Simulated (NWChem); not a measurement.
# CH$_{2}$Cl$_{2}$F$_{2}$Si; SMILES F[Si](CF)(Cl)Cl

```xyz
8

F     -0.9846    -2.4136    -0.0622
C     -1.3437    -1.1323    -0.3957
Si    -0.0757     0.1006     0.2317
F     -0.0280     0.0868     1.8410
Cl     1.7945    -0.3300    -0.4500
Cl    -0.6498     1.9687    -0.3658
H     -2.3307    -0.8929     0.0406
H     -1.4382    -1.0415    -1.4926
```
Atoms are numbered in this order, from 1.

Program: NWChem. STO-3G and 3-21G are far too small for this property and stand as cheap habits. All runs use the structure optimised with PBE0/def2-SVP. GIAO values for the isolated, static molecule; σ is the absolute isotropic shielding, δ = σ(reference) − σ with the isolated reference molecule computed at the same levels (13C: tetramethylsilane, 19F: trichlorofluoromethane, 1H: tetramethylsilane, 29Si: tetramethylsilane).

```tsv
level	δ C2 (ppm)	δ Si3 (ppm)	δ F4 (ppm)	σ Cl5 (ppm)	σ Cl6 (ppm)	δ H7 (ppm)	δ H8 (ppm)
PBE/pcSseg-1	80.5	7.2	-127.2	825.8	827.6	4.70	4.44
KT2/pcSseg-1	78.0	7.5	-132.7	834.1	837.2	4.64	4.37
Hartree-Fock/STO-3G	?	?	?	?	?	?	?
```

Problem. Complete the blanks.

Solution. 
- Hartree-Fock/STO-3G, δ C2 (ppm): 44.7
- Hartree-Fock/STO-3G, δ Si3 (ppm): 14.2
- Hartree-Fock/STO-3G, δ F4 (ppm): -143.8
- Hartree-Fock/STO-3G, σ Cl5 (ppm): 1202.3
- Hartree-Fock/STO-3G, σ Cl6 (ppm): 1200.1
- Hartree-Fock/STO-3G, δ H7 (ppm): 2.38
- Hartree-Fock/STO-3G, δ H8 (ppm): 2.42
